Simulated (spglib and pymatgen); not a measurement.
Space group P6₃/mcm (No. 193); a = 7.8504 Å, b = 7.8504 Å, c = 5.4763 Å, α = 90.00°, β = 90.00°, γ = 120.00°

| atom | site | symmetry | x | y | z |
|---|---|---|---|---|---|
| Hf | 6g | m2m | 0.2530 | 0.2530 | 0.7500 |
| Hf | 4d | 3.2 | 0.3333 | 0.6667 | 0.0000 |
| Si | 6g | m2m | 0.3907 | 0.3907 | 0.2500 |

Problem. Generate every atomic position in the conventional cell.

Solution. 16 atoms, in fractional coordinates:

| atom | x | y | z |
|---|---|---|---|
| Hf | 0.0000 | 0.2530 | 0.2500 |
| Hf | 0.0000 | 0.7470 | 0.7500 |
| Hf | 0.2530 | 0.0000 | 0.2500 |
| Hf | 0.2530 | 0.2530 | 0.7500 |
| Hf | 0.7470 | 0.0000 | 0.7500 |
| Hf | 0.7470 | 0.7470 | 0.2500 |
| Hf | 0.3333 | 0.6667 | 0.0000 |
| Hf | 0.3333 | 0.6667 | 0.5000 |
| Hf | 0.6667 | 0.3333 | 0.0000 |
| Hf | 0.6667 | 0.3333 | 0.5000 |
| Si | 0.0000 | 0.3907 | 0.7500 |
| Si | 0.0000 | 0.6093 | 0.2500 |
| Si | 0.3907 | 0.0000 | 0.7500 |
| Si | 0.3907 | 0.3907 | 0.2500 |
| Si | 0.6093 | 0.0000 | 0.2500 |
| Si | 0.6093 | 0.6093 | 0.7500 |

Coordinates from mp-15965 of the Materials Project (computed, not measured). Analysis: spglib and pymatgen, 0.01 Å.
